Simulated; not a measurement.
## Sc2NF2 monolayer: phonons and vibrational spectra

Wanted: phonon frequencies of Sc2NF2 monolayer and what follows from them.

Calculated with an electronic-structure code; DFT PBE, scalar-relativistic, plane waves, PAW; PAW set soft_1.

## 1. The structure

The cell holds 5 atoms: 1 N, 2 Sc and 2 F. Its edges and angles: a = 3.350 Å, b = 3.350 Å, c = 20.000 Å, α = 90.0°, β = 90.0°, γ = 120.0°. Vacuum lies along c.

## 2. Bringing the structure to rest

Harmonic phonons are second derivatives at a point where the forces vanish, and they are wanted at zero stress, so atoms and cell are relaxed first.

The program solves this slab on a cell height of its own, 33.2 Å, in place of the one typed.

Input file input.yaml:

```yaml
crystal:
  lattice:
    - [3.35, 0.0, 0.0]
    - [-1.675, 2.90119, 0.0]
    - [0.0, 0.0, 20.0]
  atoms:
    - { symbol: "N", position: [0.0, 0.0, 0.5] }
    - { symbol: Sc, position: [0.333333, 0.666667, 0.56] }
    - { symbol: Sc, position: [0.666667, 0.333333, 0.44] }
    - { symbol: F, position: [0.666667, 0.333333, 0.6175] }
    - { symbol: F, position: [0.333333, 0.666667, 0.3825] }
  periodic: [true, true, false]
kpoints:
  mp_grid: { grid: [12, 12, 1] }
hamiltonian:
  xc: pbe
  pseudopotentials: { kind: paw, paw: { folder: soft_1 } }
scf:
  occupations: { method: gaussian, width: 0.1 }
output:
  forces: true
  stress: true
  eigenvalues: true
  write_density: true
  write_potential: true
  elf: true
  volumetric_format: npy
relax:
  adjacent_minimum: "off"
  f_tol: 0.005
  max_steps: 80
  cell: { stress_2d_tol: 0.02 }
```

On the command line:

```
> dft run input.yaml --threads 4 --pin off --max-ram 16384MiB --backend cpu --events-out ev --progress --plain --runs-dir out
```

Numbers of over 12 decimals in the logs are rounded to 6 here.

Output:

```text
Warning: crystal.periodic: the lattice vector that does not repeat stood 0.000° off the slab's normal, 20.000 Å along it as the deck builds it. The run solves the slab on a vector along the normal, 33.200 Å long, with every atom where it was (on the deck's vector they left 15.30 Å outside them, and the widest stretch free of ions among them is 1.20 Å). A fractional position that the run reports is one of the run's ce [...]
Warning: the atoms were moved onto the symmetric positions of the space group found under crystal.symmetry.tolerance 1.0e-5 (fractional; no operation is sought that the atoms, as they stand in a round, miss by more than twice it, and no atom is moved by as much as it), and the run uses the moved positions. Before a round's move an operation carried an atom to 3.35e-6 Å from where it should land, the largest such dist [...]
crystal.periodic: the lattice vector that does not repeat stood 0.000° off the slab's normal, 20.000 Å along it as the deck builds it. The run solves the slab on a vector along the normal, 33.200 Å long, with every atom where it was (on the deck's vector they left 15.30 Å outside them, and the widest stretch free of ions among them is 1.20 Å). A fractional position that the run reports is one of the run's cell, which [...]
Engine: dft, aarch64-unknown-linux-gnu
Pseudopotentials: kind: paw
Pseudopotential: N, paw, valence charge 5, recommended cutoff 420 eV (normal), soft_1/N.paw
Pseudopotential: Sc, paw, valence charge 11, recommended cutoff 420 eV (normal), soft_1/Sc.paw
Pseudopotential: F, paw, valence charge 7, recommended cutoff 420 eV (normal), soft_1/F.paw
Functional definition: PBE
  parameter kappa = 0.804
  parameter beta = 0.066725
  exchange = pbe_x(kappa = kappa, mu = beta*pi^2/3)
  correlation = pbe_c(beta = beta)
Crystal: 5 atoms, lattice volume = 322.670 Å³
Basis set: ecut = 420 eV, 6399 PW (Γ), exchange–correlation on 48×48×450 points (8 copies of the dense FFT grid, shifted against one another)
Bands: 26, of which v1, the nominal top of the filled ones, is band 21 counted from 1 (20 counted from 0)
Symmetry: 12 space group operations
Space group: P-3m1 (ITA 164), of the structure as read, at distance tolerance 6.9e-5 Å
k-points: 19 of 144
Non-local potential: N, projectors of the file, l = 0: 2, l = 1: 2, l = 2: 1
Non-local potential: Sc, projectors of the file, l = 0: 3, l = 1: 2, l = 2: 3, l = 3: 1
Non-local potential: F, projectors of the file, l = 0: 2, l = 1: 2, l = 2: 1
PAW form: soft (Blöchl's): semilocal exchange-correlation on the pseudo side does not see the compensation charge
PAW one-centre angular grid: N, 110 points (default); XC on 64 Gauss nodes
PAW one-centre angular grid: Sc, 590 points (default); XC on 64 Gauss nodes
PAW one-centre angular grid: F, 110 points (default); XC on 64 Gauss nodes
Initial density: superposition of atomic densities (neutral atoms: chi_scale 0, normalization atom)
Initial wavefunctions: pseudopotential atomic-orbital guess
Functional: x = pbe(κ = 0.804, μ = 0.219515), c = pbe(β = 0.066725)
SCF iter   1: F=—  HF=-6285.415618 eV  |F-HF|=—  |Δ(HF+E_count)|=         —  Δρ=6.11e-2  dr2=1.71e1  ethr=3.10e-3  ⟨swp⟩=10.1  Hψ=3085  notcnv=0
preconditioner: auto → LDOS  [insulator: Δε(μ)=0.120 eV  Ē_g=10.379 eV  σ=0.100 eV  W_gap=0.57  n_scr=20 (ndim 8)  ℏωp=9.5 eV  f_vac=0.761  D(μ)=1.68/eV (n_scr^D=10)  ε∞_Penn≈1.8  β→1.0]
SCF iter   2: F=—  HF=-6288.843331 eV  |F-HF|=—  |Δ(HF+E_count)|=    3.43e0  Δρ=1.07e-1  dr2=4.16e1  ethr=3.10e-3  ⟨swp⟩=6.5  Hψ=1647  notcnv=0  defer=24  recentre
SCF iter   3: F=—  HF=-6281.207868 eV  |F-HF|=—  |Δ(HF+E_count)|=    7.64e0  Δρ=1.40e-2  dr2=1.24e0  ethr=3.10e-3  ⟨swp⟩=5.6  Hψ=1616  notcnv=0  defer=18
SCF iter   4: F=—  HF=-6280.944831 eV  |F-HF|=—  |Δ(HF+E_count)|=   2.63e-1  Δρ=5.47e-3  dr2=5.56e-2  ethr=3.02e-3  ⟨swp⟩=2.6  Hψ=793  notcnv=0  defer=20
SCF iter   5: F=—  HF=-6280.953372 eV  |F-HF|=—  |Δ(HF+E_count)|=   8.54e-3  Δρ=2.40e-3  dr2=2.39e-2  ethr=1.36e-4  ⟨swp⟩=2.9  Hψ=1263  notcnv=0  defer=20
SCF iter   6: F=—  HF=-6280.947297 eV  |F-HF|=—  |Δ(HF+E_count)|=   6.08e-3  Δρ=4.83e-4  dr2=3.38e-4  ethr=5.82e-5  ⟨swp⟩=3.5  Hψ=1094  notcnv=0  defer=20
SCF iter   7: F=—  HF=-6280.947716 eV  |F-HF|=—  |Δ(HF+E_count)|=   4.19e-4  Δρ=1.95e-4  dr2=1.20e-4  ethr=8.24e-7  ⟨swp⟩=2.9  Hψ=1002  notcnv=0  defer=20
SCF iter   8: F=—  HF=-6280.947695 eV  |F-HF|=—  |Δ(HF+E_count)|=   2.09e-5  Δρ=4.92e-5  dr2=1.17e-5  ethr=2.92e-7  ⟨swp⟩=3.8  Hψ=992  notcnv=0  defer=20
SCF iter   9: F=—  HF=-6280.947594 eV  |F-HF|=—  |Δ(HF+E_count)|=   1.01e-4  Δρ=7.11e-6  dr2=9.12e-8  ethr=2.44e-10  ⟨swp⟩=24.9  Hψ=6755  notcnv=0
SCF iter  10: F=-6280.947594 eV  HF=-6280.947594 eV  |F-HF|=3.87e-8  |Δ(HF+E_count)|=   2.82e-7  Δρ=1.51e-6  dr2=5.90e-9  ethr=2.22e-10  ⟨swp⟩=10.5  Hψ=4078  notcnv=0
SCF 1 converged in 10 iterations: F = -6280.947594 eV  dr2 = 5.90e-9
  greatest PAW one-centre occupation: 0.998 electrons in one spin orbital (limit 2), on the Sc atom at site 2 (counted from 0), in its partial waves of l = 0
relax step   1: F+E_penalty+E_count = -6280.94759410 eV  Δ(F+E_penalty+E_count) = +0.000e0 eV  max|allowed force component| = 1.007e-1 eV/Å  Δτ_max = 0.0000 Å  P = -8.542 N/m  Ω = 322.670 Å³  fix = [c, alpha, beta]  reactions: c -0.000 N/m  (10 SCF iters, dr2 threshold 1.00e-7 eV, accepted)
Crystal: 5 atoms, lattice volume = 291.229 Å³
Basis set: ecut = 420 eV, 5727 PW (Γ), exchange–correlation on 48×48×450 points (8 copies of the dense FFT grid, shifted against one another)
Initial density: handed on by an earlier stage of this run
Initial wavefunctions: those handed on with the density
iter 1 solved again at ethr=3.47e-4 eV; its pass at ethr=3.10e-3 eV (dr2=1.42e-1 eV) is discarded
SCF iter   1: F=—  HF=-6281.128886 eV  |F-HF|=—  |Δ(HF+E_count)|=         —  Δρ=7.23e-3  dr2=1.42e-1  ethr=3.47e-4  ⟨swp⟩=1.8  Hψ=4168  notcnv=0
preconditioner: auto → LDOS  [insulator: Δε(μ)=0.217 eV  Ē_g=8.939 eV  σ=0.100 eV  W_gap=0.76  n_scr=20 (ndim 8)  ℏωp=10.0 eV  f_vac=0.767  D(μ)=0.94/eV (n_scr^D=8)  ε∞_Penn≈2.2  β→1.0]
SCF iter   2: F=—  HF=-6281.135971 eV  |F-HF|=—  |Δ(HF+E_count)|=   7.09e-3  Δρ=7.41e-3  dr2=1.71e-1  ethr=3.46e-4  ⟨swp⟩=3.5  Hψ=1027  notcnv=0
SCF iter   3: F=—  HF=-6281.100312 eV  |F-HF|=—  |Δ(HF+E_count)|=   3.57e-2  Δρ=1.85e-3  dr2=1.18e-2  ethr=3.46e-4  ⟨swp⟩=2.9  Hψ=997  notcnv=0  defer=12
SCF iter   4: F=—  HF=-6281.098158 eV  |F-HF|=—  |Δ(HF+E_count)|=   2.15e-3  Δρ=2.85e-4  dr2=1.87e-4  ethr=2.88e-5  ⟨swp⟩=2.8  Hψ=834  notcnv=0  defer=14
[...]
SCF iter   8: F=-6281.013349 eV  HF=-6281.013349 eV  |F-HF|=2.11e-8  |Δ(HF+E_count)|=   2.82e-7  Δρ=1.15e-6  dr2=2.83e-9  ethr=2.35e-10  ⟨swp⟩=10.8  Hψ=4362  notcnv=0
SCF iter   9: F=-6281.013349 eV  HF=-6281.013349 eV  |F-HF|=7.78e-10  |Δ(HF+E_count)|=   2.11e-8  Δρ=1.55e-7  dr2=5.09e-11  ethr=6.90e-12  ⟨swp⟩=9.7  Hψ=3881  notcnv=0
SCF 3 converged in 9 iterations: F = -6281.013349 eV  dr2 = 5.09e-11
relax step   3: F+E_penalty+E_count = -6281.01334923 eV  Δ(F+E_penalty+E_count) = +8.478e-2 eV  max|allowed force component| = 2.035e0 eV/Å  Δτ_max = 0.1588 Å  P = +5.503 N/m  Ω = 285.750 Å³  energy of the carried Pulay correction = +1.340e-2 eV  fix = [c, alpha, beta]  (9 SCF iters, dr2 threshold 5.00e-7 eV, rejected (line search))
[...]
relax step   4: F+E_penalty+E_count = -6281.18456806 eV  Δ(F+E_penalty+E_count) = -8.644e-2 eV  max|allowed force component| = 2.624e-1 eV/Å  Δτ_max = 0.0789 Å  P = +0.015 N/m  Ω = 292.238 Å³  energy of the carried Pulay correction = +1.093e-2 eV  fix = [c, alpha, beta]  reactions: c +0.000 N/m  (13 SCF iters, accepted)
[...]
relax step   5: F+E_penalty+E_count = -6281.19507332 eV  Δ(F+E_penalty+E_count) = -1.051e-2 eV  max|allowed force component| = 3.200e-2 eV/Å  Δτ_max = 0.0411 Å  P = +0.037 N/m  Ω = 294.294 Å³  energy of the carried Pulay correction = +1.016e-2 eV  fix = [c, alpha, beta]  reactions: c +0.000 N/m  (8 SCF iters, dr2 threshold 5.00e-7 eV, accepted)
[...]
relax step   6: F+E_penalty+E_count = -6281.19513408 eV  Δ(F+E_penalty+E_count) = -6.076e-5 eV  max|allowed force component| = 4.661e-4 eV/Å  Δτ_max = 0.0019 Å  P = -0.004 N/m  Ω = 294.288 Å³  energy of the carried Pulay correction = +1.016e-2 eV  fix = [c, alpha, beta]  reactions: c -0.000 N/m  (5 SCF iters, dr2 threshold 6.40e-8 eV, accepted)
[...]
relax step   7: F+E_penalty+E_count = -6281.19001311 eV  Δ(F+E_penalty+E_count) = +5.121e-3 eV  max|allowed force component| = 9.629e-4 eV/Å  Δτ_max = 0.0000 Å  P = -0.166 N/m  Ω = 294.288 Å³  fix = [c, alpha, beta]  reactions: c -0.000 N/m  stress off target by 1.66e-1 N/m on what of the cell is left free  SCF on the basis re-selected at this cell (its energy is not comparable with the rows above)  (8 SCF iters)
[...]
relax step   8: F+E_penalty+E_count = -6281.19024370 eV  Δ(F+E_penalty+E_count) = -2.306e-4 eV  max|allowed force component| = 6.244e-4 eV/Å  Δτ_max = 0.0012 Å  P = -0.011 N/m  Ω = 293.862 Å³  energy of the carried Pulay correction = +1.616e-4 eV  fix = [c, alpha, beta]  reactions: c -0.000 N/m  (5 SCF iters, dr2 threshold 3.18e-8 eV, accepted)
iter 1 solved again at ethr=5.16e-8 eV; its pass at ethr=3.10e-3 eV (dr2=2.12e-5 eV) is discarded
SCF iter   1: F=—  HF=-6281.190220 eV  |F-HF|=—  |Δ(HF+E_count)|=         —  Δρ=5.03e-6  dr2=1.44e-8  ethr=5.16e-8  ⟨swp⟩=7.9  Hψ=5407  notcnv=0
preconditioner: auto → LDOS  [insulator: Δε(μ)=0.213 eV  Ē_g=8.977 eV  σ=0.100 eV  W_gap=0.76  n_scr=20 (ndim 8)  ℏωp=9.9 eV  f_vac=0.777  D(μ)=0.97/eV (n_scr^D=8)  ε∞_Penn≈2.2  β→1.0]
SCF iter   2: F=—  HF=-6281.190091 eV  |F-HF|=—  |Δ(HF+E_count)|=   1.28e-4  Δρ=4.11e-6  dr2=2.57e-8  ethr=3.51e-11  ⟨swp⟩=4.6  Hψ=1454  notcnv=0
SCF iter   3: F=—  HF=-6281.190091 eV  |F-HF|=—  |Δ(HF+E_count)|=  4.13e-10  Δρ=6.61e-7  dr2=8.20e-10  ethr=3.51e-11  ⟨swp⟩=2.6  Hψ=886  notcnv=0
SCF iter   4: F=—  HF=-6281.190091 eV  |F-HF|=—  |Δ(HF+E_count)|=   2.89e-9  Δρ=6.96e-8  dr2=1.51e-11  ethr=2.00e-12  ⟨swp⟩=3.1  Hψ=927  notcnv=0
SCF iter   5: F=—  HF=-6281.190091 eV  |F-HF|=—  |Δ(HF+E_count)|=  4.37e-11  Δρ=5.75e-8  dr2=1.14e-11  ethr=1.00e-12  ⟨swp⟩=13.4  Hψ=3393  notcnv=0
SCF iter   6: F=-6281.190091 eV  HF=-6281.190091 eV  |F-HF|=1.46e-11  |Δ(HF+E_count)|=  2.64e-11  Δρ=9.78e-9  dr2=2.03e-13  ethr=1.00e-12  ⟨swp⟩=7.2  Hψ=2555  notcnv=0
SCF 9 converged in 6 iterations: F = -6281.190091 eV  dr2 = 2.03e-13
relax step   9: F+E_penalty+E_count = -6281.19009136 eV  Δ(F+E_penalty+E_count) = +1.523e-4 eV  max|allowed force component| = 6.528e-4 eV/Å  Δτ_max = 0.0000 Å  P = -0.014 N/m  Ω = 293.862 Å³  fix = [c, alpha, beta]  reactions: c -0.000 N/m  stress off target by 1.42e-2 N/m on what of the cell is left free  SCF on the basis re-selected at this cell (its energy is not comparable with the rows above)  (6 SCF iters)
basis re-selected at this cell: Δ(F+E_penalty+E_count) = +1.523e-4 eV, ΔP = -0.003 N/m vs the last step (what re-selecting the basis moved, of the pressure what is left beyond the Pulay correction that the steps carried, after the strain that the cell walked since its last selection, with what the two solves' SCF thresholds leave and, on support functions, any second-order correction that the steps lacked; it is no m [...]
WARN: The output density's exchange-correlation potential varies sharply where the density is thin. Do not read a vacuum level from v_tot or v_xc, or from such a field of the output density. On a cell that repeats whose density bears no net charge and no dipole along the vacuum's axis use v_es (v_loc + v_h of the components); under efield.dipole_correction with no amplitude use v_es + v_field, which holds any externa [...]
SCF converged after 6 iterations
Free energy (F): -6281.190091 eV
Harris-Foulkes:  -6281.190091 eV  (|F-HF|=1.46e-11)
Internal energy: -6281.185240 eV  (E = F + TS)
E sigma→0 (E₀):  -6281.187666 eV
Entropy (-TS):   -0.004851 eV (-0.970 meV/atom)
Fermi energy:    -3.816533 eV
--- Per-component energies (eV) ---
  E_band       = -948.269109
  E_kinetic    = 943.764106
  E_local      = -111179.835974  (includes V_loc(G=0)·N_el)
  E_nonlocal   = 491.185042
  E_hartree    = 54897.234032
  E_xc         = -388.629825
  E_vxc        = -488.543899  (∫ρ·V_xc dr)
  E_paw        = -2517.903734  (= ΣΔE_a)
  E_vpaw       = -509.308733  (= ΣTr[D̂ρ^β])
  E_aug_tail   = 0.002299  (compensation charges beyond the density's cutoff)
  E_ewald      = 51472.998813
  E_smearing   = -0.004851  (= −TS)
  E_closure    = 0.000000  (closes the sum)
  Σ components = -6281.190091   (vs F -6281.190091, Δ=0.00e0)
--- Forces (eV/Å), atoms counted from 1 ---
  atom   1  N      0.00000000     0.00000000     0.00000000
  atom   2  Sc     0.00000000     0.00000000     0.00019266
  atom   3  Sc    -0.00000000    -0.00000000    -0.00019266
  atom   4  F     -0.00000000    -0.00000000    -0.00065280
  atom   5  F      0.00000000     0.00000000     0.00065280
  max |Σ_I F_I| component: 1.39e-17 eV/Å
--- 2D stress c σ (N/m, compression-positive) ---
       -0.014248      -0.000000      -0.000000
       -0.000000      -0.014248      -0.000000
       -0.000000      -0.000000      -0.000000
  P = ½ c Tr σ = -0.0142 N/m
--- Band table (eV; the first three rows and the last of 19) ---
  k-point 0: bands = [... 17 lower, -8.2945, -7.3759, -7.3759, -2.9225, -2.9225, -2.7406, -1.7117 (-1.7117°), -1.6438, ... 1 higher]
  k-point 1: bands = [... 17 lower, -8.2504, -7.5674, -7.4154, -3.0909, -2.8111, -2.7049, -1.6272, -1.5939, ... 1 higher]
  k-point 2: bands = [... 17 lower, -8.1740, -7.9964, -7.5080, -3.5057, -2.5462, -2.5030, -1.6485, -1.5101, ... 1 higher]
  k-point 18: bands = [... 17 lower, -8.7149, -8.7149, -8.1117, -2.6693, -2.3092, -2.3092, -1.2786, -0.9757, ... 1 higher]
  ° read free of the cell's end (the report's vacuum.weakly_bound_levels)
--- Relaxed structure (7 steps of the walk, 6 accepted, 2 SCFs on fresh bases) ---
  F+E_penalty+E_count = -6281.19009136 eV   max|allowed force component| = 6.528e-4 eV/Å   (the final SCF, on the basis selected at the relaxed cell)
  cell:  # Å, volume = 293.8624 Å³
    - [3.196963, 0, 0]
    - [-1.598482, 2.768651, 0]
    - [0, 0, 33.2]
  atoms:
    - { symbol: N, position: [0, 0, 0.301205] }
    - { symbol: Sc, position: [0.333333, 0.666667, 0.338055] }
    - { symbol: Sc, position: [0.666667, 0.333333, 0.264355] }
    - { symbol: F, position: [0.666667, 0.333333, 0.373987] }
    - { symbol: F, position: [0.333333, 0.666667, 0.228422] }
```

Wall time 39 s (4 threads of Arm Neoverse V1, shared host); peak memory 0.7 GiB.

This run has no spin polarisation although its electron count is odd.

Step by step:

| step | energy less that of the first step (eV) | largest force component (eV/Å) | volume (Å³) |
| --- | --- | --- | --- |
| 1 | 0.0000 | 0.1007 | 322.67 |
| 2 | -0.1505 | 0.6421 | 291.23 |
| 3 | -0.0658 | 2.0353 | 285.75 |
| 4 | -0.2370 | 0.2624 | 292.24 |
| 5 | -0.2475 | 0.0320 | 294.29 |
| 6 | -0.2475 | 0.0005 | 294.29 |
| 7* | -0.2424 | 0.0010 | 294.29 |
| 8 | -0.2427 | 0.0006 | 293.86 |
| 9* | -0.2425 | 0.0007 | 293.86 |

Relaxation steps marked * repeat the geometry before them on a plane-wave basis chosen anew for their cell, so energy and pressure can jump there. Relaxation step 3 was tried and not accepted.

The run keeps the 12 symmetry operations that it works with, so distortions that break them were not tested.

| cell as run | before | after | change |
| --- | --- | --- | --- |
| a (Å) | 3.350 | 3.197 | -4.6 % |
| b (Å) | 3.350 | 3.197 | -4.6 % |

The atoms that moved most (Å, along periodic axes as changes of fractional coordinates times the final cell, across vacuum about the mean position):

| atom | dx | dy | dz | length |
| --- | --- | --- | --- | --- |
| F4 | 0.000 | 0.000 | 0.066 | 0.066 |
| F5 | 0.000 | 0.000 | -0.066 | 0.066 |
| Sc2 | 0.000 | 0.000 | 0.023 | 0.023 |
| Sc3 | 0.000 | 0.000 | -0.023 | 0.023 |

Final coordinates:

```
N Sc F
1.0
     3.19696    0.00000    0.00000
    -1.59848    2.76865    0.00000
     0.00000    0.00000   33.20000
N Sc F
1 2 2
Direct
  0.00000 0.00000 0.30120
  0.33333 0.66667 0.33805
  0.66667 0.33333 0.26435
  0.66667 0.33333 0.37399
  0.33333 0.66667 0.22842
```

Numbers from this step:

| Quantity | Value |
| --- | --- |
| gap on the k-mesh | 0 eV |
| area per atom | 1.77 Å² |

Valence density in the ac plane at fractional y = 0.333, with atoms of Sc and F within 0.2 Å of it. It is the smooth field of the valence electrons, not physical close to the nuclei.

Ten steps, logarithmic in the rise over the least value, from '0' (0.00 × 1e0 e/Å³) to '9' (5.95 × 1e0 e/Å³), each cell a mean:
```
0000000000000000
0000000000000000
0000000000000000
0000000000000000
0000000000000000
0000000000000000
0000000000000000
0000000000000000
0000000000000000
0000000000000000
0000000000000000
0000000000000000
0000000000000000
0000000000000000
1100012468998643
3333333457887643
3444443333333333
3333334689999864
2333332234444322
0000000000000000
0000000000000000
0000000000000000
0000000000000000
0000000000000000
```
Columns run along a (3.2 Å), rows up along c (33.2 Å). Atoms in or near the plane, at fractional coordinates: Sc at (0.67, 0.26), F at (0.67, 0.37).

Electrostatic potential energy in the ac plane at fractional y = 0.333, with atoms of Sc and F within 0.2 Å of it. With pseudopotentials it is smooth inside the atoms' cores, unlike the true potential.

Values in eV, 24 rows by 16 columns, each cell a mean:
```
  0   0   0   0   0   0   0   0   0   0   0   0   0   0   0   0
  0   0   0   0   0   0   0   0   0   0   0   0   0   0   0   0
  0   0   0   0   0   0   0   0   0   0   0   0   0   0   0   0
  0   0   0   0   0   0   0   0   0   0   0   0   0   0   0   0
  0   0   0   0   0   0   0   0   0   0   0   0   0   0   0   0
  0   0   0   0   0   0   0   0   0   0   0   0   0   0   0   0
  0   0   0   0   0   0   0   0   0   0   0   0   0   0   0   0
  0   0   0   0   0   0   0   0   0   0   0   0   0   0   0   0
  0   0   0   0   0   0   0   0   0   0   0   0   0   0   0   0
  0   0   0   0   0   0   0   0   0   0   0   0   0   0   0   0
  0   0   0   0   0   0   0   0   0   0   0   0   0   0   0   0
  0   0   0   0   0   0   0   0   0   0   0   0   0   0   0   0
  0   0   0   0   0   0   0   0   0   0   0   0   0   0   0   0
  0   0   0   0   0   0   0   0   0   0   0   0   0   0   0   0
 -2  -1  -2  -2  -2  -2  -1  -3 -10 -13 -15 -15 -14 -12  -6  -1
 -9 -11 -13 -14 -13 -10  -8  -8 -12 -13 -15 -15 -14 -13  -9  -7
 -6  -7  -8  -8  -8  -7  -6  -6  -6  -7  -8  -8  -7  -7  -6  -6
-10  -7  -5  -5  -6  -9 -15 -23 -25 -26 -26 -26 -26 -26 -24 -18
 -4  -3  -3  -3  -3  -4  -5  -6  -9 -10 -11 -11 -11  -9  -7  -5
  0   0   0   0   0   0   0   0   0   0  -1  -1  -1   0   0   0
  0   0   0   0   0   0   0   0   0   0   0   0   0   0   0   0
  0   0   0   0   0   0   0   0   0   0   0   0   0   0   0   0
  0   0   0   0   0   0   0   0   0   0   0   0   0   0   0   0
  0   0   0   0   0   0   0   0   0   0   0   0   0   0   0   0
```
Columns run along a (3.2 Å; values clipped at the 3rd and 97th percentile), rows up along c (33.2 Å). Atoms in or near the plane, at fractional coordinates: Sc at (0.67, 0.26), F at (0.67, 0.37).

(Part 1 of 3 ends here.)

[Logs are printed without paths, hosts, clocks, repeated set-up lines and the standing remarks that a program may print on its own settings, such as how far it seeks lower states.]

[Hosts, paths, dates, database ids (printed as entryN), source tags and the programs' standing remarks are cut or masked in the printed files.]
